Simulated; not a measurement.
**N on Al(111): change of the work function**

Aim: the work function of Al(111) at several coverages of N (fcc site), and the dipole that each adsorbate carries.

Program: an electronic-structure code. Level of theory: plane-wave DFT, PBE, built-in PAW (set soft_1); PAW set soft_1. Results are calculated unless marked as measured.

This is a report of a sequence of runs, with most program output left out.

**1. Starting point**

The cell holds 4 atoms: 4 Al. Its edges and angles: a = 2.864 Å, b = 2.864 Å, c = 25.015 Å, α = 90.0°, β = 90.0°, γ = 60.0°. Vacuum lies along c.

**2. The clean slab**

The bare slab comes first, as the zero from which every change is counted. The two lowest layers are held at bulk places and the upper ones relax. The dipole correction removes the false field that a one-sided slab makes across the periodic vacuum, so each face gets a flat vacuum level of its own.

Contents of input.yaml:

```yaml
crystal:
  lattice:
    - [2.8637824638, 0.0, 0.0]
    - [1.4318912319, 2.4801083646, 0.0]
    - [0.0, 0.0, 25.0148057707]
  atoms:
    - { symbol: Al, position: [0.0, 0.0, 0.3597869231] }
    - { symbol: Al, position: [0.3333333333, 0.3333333333, 0.4532623077] }
    - { symbol: Al, position: [0.6666666667, 0.6666666667, 0.5467376923] }
    - { symbol: Al, position: [0.0, 0.0, 0.6402130769] }
kpoints:
  mp_grid: { grid: [12, 12, 1] }
hamiltonian:
  xc: pbe
  pseudopotentials: { kind: paw, paw: { folder: soft_1 } }
scf:
  occupations: { method: fermi_dirac, width: 0.1 }
  convergence: { dr2_threshold: 1.0e-08 }
efield:
  axis: 3
  dipole_correction: true
  ramp_position: 0.97
  ramp_width: 0.06
relax:
  f_tol: 0.02
  max_steps: 60
  constraints: [{ sites: [0, 1] }]
output:
  write_potential: true
  write_density: true
  volumetric_format: npy
```

Launch:

```sh
> dft run input.yaml --threads 2 --pin off --max-ram 4096MiB --backend cpu --events-out ev --progress --plain --runs-dir out
```

Run time: 6 s. Hardware: 2 threads of Arm Neoverse V1, shared host; peak memory 0.3 GiB.

The steps of the relaxation:

```tsv
step	energy less that of the first step (eV)	largest force component (eV/Å)
1	0.0000	0.1323
2	-0.0032	0.0571
3	-0.0034	0.0025
```

The run keeps the 6 symmetry operations that it works with, so distortions that break them were not tested.

The atoms that moved most (Å):

```tsv
atom	dx	dy	dz	length
Al4	0.000	0.000	-0.058	0.058
Al3	0.000	0.000	-0.053	0.053
```

The relaxed structure:

```xyz
4
Lattice="2.8638 0.0000 0.0000 1.4319 2.4801 0.0000 0.0000 0.0000 25.0148" Properties=species:S:1:pos:R:3
Al    0.0000    0.0000    9.0000
Al    1.4319    0.8267   11.3383
Al    2.8638    1.6534   13.6235
Al    0.0000    0.0000   15.9566
```

This step gave:

```yaml
energy_at_zero_smearing: -2149.2535 eV
work_function_upper_face: 4.020 eV
dipole_along_the_normal: -6.18e-5 e·Å
```

Running mean over 2.338 Å of the planar mean; the ramp of the sawtooth is left out. Electron's electrostatic potential energy less the Fermi level against z:

```tsv
z (Å)	electron's electrostatic potential energy less the Fermi level (eV)
3.5	4.02
4.0	4.02
4.5	4.02
5.0	4.01
5.5	3.99
6.0	3.92
6.5	3.69
7.0	2.91
7.5	1.04
8.0	-1.000
8.5	-2.98
9.0	-3.91
9.5	-4.06
10.0	-4.08
10.5	-4.11
11.0	-4.11
11.5	-4.16
12.0	-4.28
12.5	-4.28
13.0	-4.27
13.5	-4.15
14.0	-4.12
14.5	-4.12
15.0	-4.10
15.5	-4.07
16.0	-3.88
16.5	-2.83
17.0	-0.823
17.5	1.23
18.0	3.02
18.5	3.72
19.0	3.93
19.5	3.99
20.0	4.01
20.5	4.02
21.0	4.02
21.5	4.02
```

The relaxation took 3 steps and lowered the energy by 0.0034 eV; the largest force on the free atoms ends at 0.0025 eV/Å.

The work function of the upper face is 4.02 eV.

**3. Adsorbate added, k-mesh 4×4×1, coverage 0.111 ML**

System of this step: Al36N (N/Al(111)). The cell holds 37 atoms: 36 Al and 1 N. Cell: a = 8.591 Å, b = 8.591 Å, c = 26.042 Å, α = 90.0°, β = 90.0°, γ = 60.0°. Vacuum lies along c.

The clean slab as it ended is repeated in the plane and the adsorbate is set on one face; the cell's size fixes the coverage, and the k-mesh shrinks with it to keep the sampling density about even. Adsorbate and upper layers relax, since the dipole depends on the height.

Contents of input.yaml:

```yaml
crystal:
  lattice:
    - [8.5913473915, 0.0, 0.0]
    - [4.2956736957, 7.4403250937, 0.0]
    - [0.0, 0.0, 26.0415411386]
  atoms:
    - { symbol: Al, position: [0.0, 0.0, 0.3456016659] }
    - { symbol: Al, position: [0.1111111111, 0.1111111111, 0.4353916126] }
    - { symbol: Al, position: [0.2222222222, 0.2222222222, 0.5231439408] }
    - { symbol: Al, position: [0.0, 0.0, 0.6127354293] }
    - { symbol: Al, position: [0.0, 0.3333333333, 0.3456016659] }
    - { symbol: Al, position: [0.1111111111, 0.4444444444, 0.4353916126] }
    - { symbol: Al, position: [0.2222222222, 0.5555555556, 0.5231439408] }
    - { symbol: Al, position: [0.0, 0.3333333333, 0.6127354293] }
[... 24 atom lines left out ...]
    - { symbol: Al, position: [0.6666666667, 0.6666666667, 0.3456016659] }
    - { symbol: Al, position: [0.7777777778, 0.7777777778, 0.4353916126] }
    - { symbol: Al, position: [0.8888888889, 0.8888888889, 0.5231439408] }
    - { symbol: Al, position: [0.6666666667, 0.6666666667, 0.6127354293] }
    - { symbol: "N", position: [0.1111111111, 0.1111111111, 0.6543983341] }
kpoints:
  mp_grid: { grid: [4, 4, 1] }
hamiltonian:
  xc: pbe
  pseudopotentials: { kind: paw, paw: { folder: soft_1 } }
scf:
  occupations: { method: fermi_dirac, width: 0.1 }
  convergence: { dr2_threshold: 1.0e-08 }
efield:
  axis: 3
  dipole_correction: true
  ramp_position: 0.97
  ramp_width: 0.06
relax:
  f_tol: 0.02
  max_steps: 60
  constraints:
    - { sites: [0, 1, 4, 5, 8, 9, 12, 13, 16, 17, 20, 21, 24, 25, 28, 29, 32, 33] }
output:
  write_potential: true
  write_density: true
  volumetric_format: npy
```

The job ended after 2.8 min (2 threads; peak memory 1.9 GiB).

This run has no spin polarisation although its electron count is odd.

Relaxation path:

```tsv
step	energy less that of the first step (eV)	largest force component (eV/Å)
1	0.0000	2.4741
2	-0.2893	1.6329
3	-0.4398	0.3694
4	-0.4540	0.0339
5	-0.4543	0.0080
```

The run keeps the 6 symmetry operations that it works with, so distortions that break them were not tested.

The atoms that moved most (Å):

```tsv
atom	dx	dy	dz	length
N37	0.000	0.000	-0.264	0.264
Al8	0.000	0.052	0.105	0.117
Al4	-0.045	-0.026	0.105	0.117
Al16	0.045	-0.026	0.105	0.117
Al20	0.030	0.018	-0.101	0.107
Al32	-0.030	0.018	-0.101	0.107
Al24	0.000	-0.035	-0.101	0.107
Al19	0.016	0.009	-0.040	0.044
```

Final coordinates:

```
Al N
1.0
     8.59135    0.00000    0.00000
     4.29567    7.44033    0.00000
     0.00000    0.00000   26.04154
Al N
36 1
Cartesian
  0.0000 0.0000 9.0000
  1.4319 0.8267 11.3383
  2.8589 1.6506 13.6257
  -0.0452 -0.0261 16.0612
  1.4319 2.4801 9.0000
  2.8638 3.3068 11.3383
  4.2800 4.1426 13.5831
  1.4319 2.5322 16.0612
  2.8638 4.9602 9.0000
  4.2957 5.7869 11.3383
  5.7276 6.6192 13.6257
  2.8689 4.9572 15.9798
  2.8638 0.0000 9.0000
  4.2957 0.8267 11.3383
  5.7276 1.6353 13.5831
  2.9089 -0.0261 16.0612
  4.2957 2.4801 9.0000
  5.7276 3.3068 11.3383
  7.1751 4.1426 13.5831
  4.3261 2.4977 15.8552
  5.7276 4.9602 9.0000
  7.1595 5.7869 11.3383
  8.5783 6.6212 13.6435
  5.7276 4.9250 15.8552
  5.7276 0.0000 9.0000
  7.1595 0.8267 11.3383
  8.5962 1.6506 13.6257
  5.7276 0.0059 15.9798
  7.1595 2.4801 9.0000
  8.5913 3.3068 11.3383
  10.0232 4.1185 13.6435
  7.1290 2.4977 15.8552
  8.5913 4.9602 9.0000
  10.0232 5.7869 11.3383
  11.4682 6.6212 13.6435
  8.5862 4.9572 15.9798
  1.4319 0.8267 16.7773
```

This step gave:

- energy at zero smearing: -19728.5208 eV
- work function, upper face: 4.178 eV
- work function, lower face: 3.972 eV
- dipole along the normal: -0.07279 e·Å
- step between the vacuum levels: 0.2061 eV

Running mean over 2.338 Å of the planar mean; the ramp of the sawtooth is left out. The electron's electrostatic potential energy less the Fermi level by z:

```tsv
z (Å)	electron's electrostatic potential energy less the Fermi level (eV)
3.5	3.97
4.0	3.97
4.5	3.97
5.0	3.96
5.5	3.95
6.0	3.88
6.5	3.65
7.0	2.88
7.5	1.02
8.0	-1.01
8.5	-2.97
9.0	-3.90
9.5	-4.05
10.0	-4.08
10.5	-4.10
11.0	-4.11
11.5	-4.16
12.0	-4.30
12.5	-4.30
13.0	-4.30
13.5	-4.16
14.0	-4.11
14.5	-4.07
15.0	-4.05
15.5	-4.14
16.0	-4.16
16.5	-3.19
17.0	-1.17
17.5	0.940
18.0	2.93
18.5	3.84
19.0	4.09
19.5	4.15
20.0	4.17
20.5	4.18
21.0	4.18
21.5	4.18
22.0	4.18
22.5	4.18
23.0	4.18
```

The relaxation took 5 steps and lowered the energy by 0.45 eV; the largest force on the free atoms ends at 0.0080 eV/Å.

The covered face has 4.18 eV, +0.16 eV against the clean one; the bare back face has moved by -0.05 eV, a measure of how thin the slab is.

**4. Adsorbate added, k-mesh 6×6×1, coverage 0.25 ML**

System of this step: Al16N (N/Al(111)). The cell holds 17 atoms: 16 Al and 1 N. Its edges and angles: a = 5.728 Å, b = 5.728 Å, c = 26.042 Å, α = 90.0°, β = 90.0°, γ = 60.0°. Vacuum lies along c.

Another coverage, to see how the dipoles act on each other as their distance changes.

Contents of input.yaml:

```yaml
crystal:
  lattice:
    - [5.7275649276, 0.0, 0.0]
    - [2.8637824638, 4.9602167292, 0.0]
    - [0.0, 0.0, 26.0415411386]
  atoms:
    - { symbol: Al, position: [0.0, 0.0, 0.3456016659] }
    - { symbol: Al, position: [0.1666666667, 0.1666666667, 0.4353916126] }
    - { symbol: Al, position: [0.3333333333, 0.3333333333, 0.5231439408] }
    - { symbol: Al, position: [0.0, 0.0, 0.6127354293] }
    - { symbol: Al, position: [0.0, 0.5, 0.3456016659] }
    - { symbol: Al, position: [0.1666666667, 0.6666666667, 0.4353916126] }
    - { symbol: Al, position: [0.3333333333, 0.8333333333, 0.5231439408] }
    - { symbol: Al, position: [0.0, 0.5, 0.6127354293] }
    - { symbol: Al, position: [0.5, 0.0, 0.3456016659] }
    - { symbol: Al, position: [0.6666666667, 0.1666666667, 0.4353916126] }
    - { symbol: Al, position: [0.8333333333, 0.3333333333, 0.5231439408] }
    - { symbol: Al, position: [0.5, 0.0, 0.6127354293] }
    - { symbol: Al, position: [0.5, 0.5, 0.3456016659] }
    - { symbol: Al, position: [0.6666666667, 0.6666666667, 0.4353916126] }
    - { symbol: Al, position: [0.8333333333, 0.8333333333, 0.5231439408] }
    - { symbol: Al, position: [0.5, 0.5, 0.6127354293] }
    - { symbol: "N", position: [0.1666666667, 0.1666666667, 0.6543983341] }
kpoints:
  mp_grid: { grid: [6, 6, 1] }
hamiltonian:
  xc: pbe
  pseudopotentials: { kind: paw, paw: { folder: soft_1 } }
scf:
  occupations: { method: fermi_dirac, width: 0.1 }
  convergence: { dr2_threshold: 1.0e-08 }
efield:
  axis: 3
  dipole_correction: true
  ramp_position: 0.97
  ramp_width: 0.06
relax:
  f_tol: 0.02
  max_steps: 60
  constraints: [{ sites: [0, 1, 4, 5, 8, 9, 12, 13] }]
output:
  dos: { projected: true, e_range: [-8, 4] }
  write_potential: true
  write_density: true
  volumetric_format: npy
  elf: true
```

Wall time 59 s (2 threads); peak memory 0.8 GiB; 1.9 min of CPU time.

The steps of the relaxation:

```tsv
step	energy less that of the first step (eV)	largest force component (eV/Å)
1	0.0000	2.6403
2	-0.3290	1.7316
3	-0.4861	0.6489
4	-0.5169	0.0304
5	-0.5173	0.0076
```

Forces are held to the 6 operations that the run works with; a distortion that breaks them can't arise in this run.

The atoms that moved most (Å):

```tsv
atom	dx	dy	dz	length
N17	0.000	0.000	-0.277	0.277
Al16	0.000	0.000	-0.195	0.195
Al8	0.000	0.057	0.116	0.129
Al4	-0.049	-0.028	0.116	0.129
Al12	0.049	-0.028	0.116	0.129
Al3	-0.021	-0.012	-0.028	0.037
Al11	0.021	-0.012	-0.028	0.037
Al7	0.000	0.024	-0.028	0.037
```

Final coordinates:

```
Al N
1.0
     5.72756    0.00000    0.00000
     2.86378    4.96022    0.00000
     0.00000    0.00000   26.04154
Al N
16 1
Direct
  0.00000 0.00000 0.34560
  0.16667 0.16667 0.43539
  0.33090 0.33090 0.52206
  0.99430 0.99430 0.61720
  0.00000 0.50000 0.34560
  0.16667 0.66667 0.43539
  0.33090 0.83821 0.52206
  0.99430 0.51140 0.61720
  0.50000 0.00000 0.34560
  0.66667 0.16667 0.43539
  0.83821 0.33090 0.52206
  0.51140 0.99430 0.61720
  0.50000 0.50000 0.34560
  0.66667 0.66667 0.43539
  0.83333 0.83333 0.52352
  0.50000 0.50000 0.60526
  0.16667 0.16667 0.64375
```

This step gave:

```
energy at zero smearing        : -8982.2957 eV
work function, upper face      : 4.422 eV
work function, lower face      : 3.884 eV
dipole along the normal        : -0.08459 e·Å
step between the vacuum levels : 0.5388 eV
```

The density of states has structure finer than the step of the table below, so its rows give means over 0.25 eV, whole bins alone (the curve runs from -8 to 1.98 eV). Peaks (eV: height): -6.530: 15.1, -5.440: 17.8, -4.630: 25.1, -2.830: 17.6, -0.660: 17.9, -0.090: 23.4, 1.110: 20.5.

Density of states against energy, zero at the Fermi level; means over each step:

energy (eV), density of states (states/eV a cell) and a bar from the least value:
```
    -7.75        6.3 #################
    -7.50        4.0 ######
    -7.25        3.0 #
    -7.00        3.7 ####
    -6.75        2.7 
    -6.50        6.4 #################
    -6.25        4.2 #######
    -6.00        5.1 ###########
    -5.75        4.3 #######
    -5.50        7.1 ####################
    -5.25        4.6 #########
    -5.00        3.6 ####
    -4.75        7.8 ########################
    -4.50        6.1 ################
    -4.25        5.3 ############
    -4.00        7.3 #####################
    -3.75        5.2 ###########
    -3.50        5.4 #############
    -3.25        7.1 ####################
    -3.00        5.4 ############
    -2.75        8.7 ############################
    -2.50        5.5 #############
    -2.25        7.6 #######################
    -2.00        6.4 #################
    -1.75        7.1 #####################
    -1.50        5.4 ############
    -1.25        7.3 #####################
    -1.00        8.1 #########################
    -0.75        7.3 #####################
    -0.50        6.2 ################
    -0.25        4.4 ########
     0.00        7.3 #####################
     0.25        7.8 #######################
     0.50        6.4 #################
     0.75        9.0 #############################
     1.00        7.8 ########################
     1.25        9.2 ##############################
     1.50        8.4 ###########################
     1.75        5.7 ##############
```

Projected DOS per atom over height of the atomic layer and energy from the Fermi level. Layers: Al4 Al4 Al4 Al4 N from below.

Ten even steps from '_' (0.10 states/eV) to '@' (1.08 states/eV), each cell a mean:
```
::::::..__
++--==--..
==------..
--::::::..
--::::..__
::::::..__
==----::::
::..::..--
--::::--@@
--::::::##
------::**
::..::::@@
::......**
::::::::@@
::::::..##
........--
::....::@@
........--
..::::..::
__..______
__....____
..::::..__
```
Columns: height of the atomic layer (Å) from 9 to 16.8 (not evenly spaced); rows upwards: energy from the Fermi level (eV) from -7.96 to 1.95.

Valence density in the ca plane at fractional y = 0.167, with atoms of Al and N within 0.2 Å of it. It is the smooth field of the valence electrons, not physical close to the nuclei.

Ten steps, logarithmic in the rise over the least value, from '0' (0.0 e/Å³) to '9' (3.4 e/Å³), each cell a mean:
```
44443334444344444333344432100000000000000000
44443334444344444433333321100000000000000000
34443444444444444333443321000000000000000000
34444443334444433333443321000000000000000000
33434432223444333333343321000000000000000000
33444443234444433333443321000000000000000000
34444443334444443333443321000000000000000000
34443344444444444333443321000000000000000000
44443334444344444433344332100000000000000000
44443344444444444333445543200000000000000000
34444443334444443333457875310000000000000000
33444443234444443323469997410000000000000000
33434432223444443323479997420000000000000000
34444443334444443333468986310000000000000000
34444444444444444333456654210000000000000000
```
Columns run along c (16.0 Å, from fractional 0.32 to 0.94 of the cell), rows up along a (5.7 Å). Atoms in or near the plane, at fractional coordinates: Al at (0.44, 0.17), Al at (0.44, 0.67), N at (0.64, 0.17).

Electrostatic potential energy in the ca plane at fractional y = 0.167, with atoms of Al and N within 0.2 Å of it. With pseudopotentials it is smooth inside the atoms' cores, unlike the true potential.

Ten even steps from '0' (-16 eV) to '9' (5 eV), each cell a mean:
```
41136777667762014676313689999999999999999999
41136776667763014776312578999999999999999999
64457752125775446777544688999999999999999999
77777611411677677888767789999999999999999999
88887505960578778888888889999999999999999999
87777504840577778888777889999999999999999999
65567631113676567887655788999999999999999999
52246765456764225776423578999999999999999999
41136777677762014675312579999999999999999999
52246765456763125776434689999999999999999999
76567630003676556787763248999999999999999999
87777504840577778888850005999999999999999999
88787505960578778888830004999999999999999999
77677611411677667888760017999999999999999999
64457752125765346777655579999999999999999999
```
Columns run along c (16.0 Å, from fractional 0.32 to 0.94 of the cell; values clipped at the 3rd and 97th percentile), rows up along a (5.7 Å). Atoms in or near the plane, at fractional coordinates: Al at (0.44, 0.17), Al at (0.44, 0.67), N at (0.64, 0.17).

ELF in the ca plane at fractional y = 0.167, with atoms of Al and N within 0.2 Å of it. It is the smooth field of the valence electrons, not physical close to the nuclei.

Ten even steps from '0' (0.00) to '9' (0.83), each cell a mean:
```
98665566766655567654335654210000000000000000
98665566766665567766543331100000000000000000
88766676567766666556777532000000000000000000
77766762126777654335799853100000000000000000
66666741414877653224799864100000000000000000
67666751115877653234799863100000000000000000
88766764346777765445788742100000000000000000
98766666666666667666665431000000000000000000
98655566766555567765433442100000000000000000
98766666666666677643357876421000000000000000
88766764346777776422489999742100000000000000
67666751115777775212588589853100000000000000
66666741414777764212586279863100000000000000
77766762125777775322589899852100000000000000
88766676567667776533469998531000000000000000
```
Columns run along c (16.0 Å, from fractional 0.32 to 0.94 of the cell), rows up along a (5.7 Å). Atoms in or near the plane, at fractional coordinates: Al at (0.44, 0.17), Al at (0.44, 0.67), N at (0.64, 0.17).

The relaxation took 5 steps and lowered the energy by 0.52 eV; the largest force on the free atoms ends at 0.0076 eV/Å.

By hand: a sheet of dipoles makes a step −p/(ε₀A) in the electron's potential. With e/ε₀ = 180.95 V·Å, p = -0.08459 e·Å and A = 28.41 Å², that is −180.95 × (-0.08459) / 28.41 = +0.539 eV, and the two vacuum levels of the run differ by +0.539 eV.

The covered face has 4.42 eV, +0.40 eV against the clean one; the bare back face has moved by -0.13 eV, a measure of how thin the slab is.

**5. The covered slab, k-mesh 6×6×1, coverage 0.5 ML**

System of this step: Al8N (N/Al(111)). The cell holds 18 atoms: 16 Al and 2 N. Cell: a = 5.728 Å, b = 5.728 Å, c = 26.042 Å, α = 90.0°, β = 90.0°, γ = 60.0°. Vacuum lies along c.

Changes to input.yaml since step 4:

```diff
@@ -23,2 +23,3 @@
     - { symbol: "N", position: [0.1666666667, 0.1666666667, 0.6543983341] }
+    - { symbol: "N", position: [0.6666666667, 0.1666666667, 0.6543983341] }
 kpoints:
```

Run time: 2.6 min. Hardware: 2 threads; peak memory 0.9 GiB; 5.1 min of CPU time.

(Continued in part 2 of 2.)

[Logs are printed without paths, hosts, clocks, repeated set-up lines and the standing remarks that a program may print on its own settings, such as how far it seeks lower states.]

[Hosts, paths, dates, database ids (printed as entryN), source tags and the programs' standing remarks are cut or masked in the printed files.]

[Maps of the electrostatic potential energy from the program leave out the sawtooth potential of an applied field or a dipole correction, so their vacuum need not be flat; planar profiles and work functions include it.]

[The density of states shown here was stored with 400 of the rows of the run's finer table, so its peaks can read low, often by over a quarter, or be missed, and its means over a window can be off by a tenth or more.]
